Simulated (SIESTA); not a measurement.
## Converging shifted k-point meshes: AlN (Fm-3m, 2 atoms in the cell)

```yaml
crystal:
  lattice:
    - [0.00000, 2.04469, 2.04469]
    - [2.04469, 0.00000, 2.04469]
    - [2.04469, 2.04469, 0.00000]
  atoms:
    - { symbol: Al, position: [0.50000, 0.50000, 0.50000] }
    - { symbol: N, position: [0.00000, 0.00000, 0.00000] }
```

Computed with LDA PW92, numerical atomic orbitals TZP, PseudoDojo LDA standard norm-conserving potentials (rewritten from UPF to PSML) in SIESTA 5.4.2.

Base settings: XC.functional = LDA; XC.authors = PW92; potentials = PseudoDojo LDA standard; PAO.BasisSize = TZP; PAO.EnergyShift = 0.01 Ry; MeshCutoff = 350 Ry; kgrid.MonkhorstPack = 5 5 5; OccupationFunction = FD; ElectronicTemperature = 10 K; MaxSCFIterations = 150.

Shifted meshes do not hold Γ, so a gap read on them misses any band edge there.

Only quantities that move along the ladder and can be compared are tabulated.

Core times come from one kind of shared machine, to one figure; runs under 30 s give none.

The starting cell comes from a database of computed structures (which also holds hypothetical and non-ambient phases and stackings), without a prior relaxation at this level. Its lattice was rescaled by up to half a per cent. Values carry the incompleteness of an atom-centred basis. In the base run, with a pressure of about -14 GPa the cell is away from its equilibrium volume at this level.

```csv
kgrid.MonkhorstPack,free energy less the last step's (meV/atom),pressure (GPa),gap on the mesh (eV),core time / last (rough)
2 2 2 shifted by 0.5 0.5 0.5,49.16,-14.83,6.689,–
3 3 3 shifted by 0.5 0.5 0.5,4.17,-14.05,5.533,0.1
4 4 4 shifted by 0.5 0.5 0.5,0.13,-13.99,5.025,–
5 5 5 shifted by 0.5 0.5 0.5,0.24,-13.91,4.751,0.1
6 6 6 shifted by 0.5 0.5 0.5,0.02,-13.91,4.584,0.09
7 7 7 shifted by 0.5 0.5 0.5,0.01,-13.91,4.474,0.09
8 8 8 shifted by 0.5 0.5 0.5,-0.01,-13.92,4.397,0.10
9 9 9 shifted by 0.5 0.5 0.5,0.00,-13.92,4.343,0.1
10 10 10 shifted by 0.5 0.5 0.5,0.00,-13.92,4.302,0.1
11 11 11 shifted by 0.5 0.5 0.5,0.00,-13.92,4.271,0.2
12 12 12 shifted by 0.5 0.5 0.5,0.00,-13.92,4.247,0.3
15 15 15 shifted by 0.5 0.5 0.5,0.00,-13.92,4.200,0.3
18 18 18 shifted by 0.5 0.5 0.5,0.00,-13.92,4.175,0.5
20 20 20 shifted by 0.5 0.5 0.5,0.00,-13.92,4.162,0.4
24 24 24 shifted by 0.5 0.5 0.5,0.00,-13.92,4.148,1
```

Coarsest kgrid.MonkhorstPack that holds the free energy within 0.5 meV/atom of the last step, with all finer ones: 4 4 4 shifted by 0.5 0.5 0.5; the step before is off by 4.2 meV/atom.

Coarsest kgrid.MonkhorstPack that holds the pressure within 0.1 GPa of the last step, with all finer ones: 4 4 4 shifted by 0.5 0.5 0.5; the step before is off by 0.13 GPa.
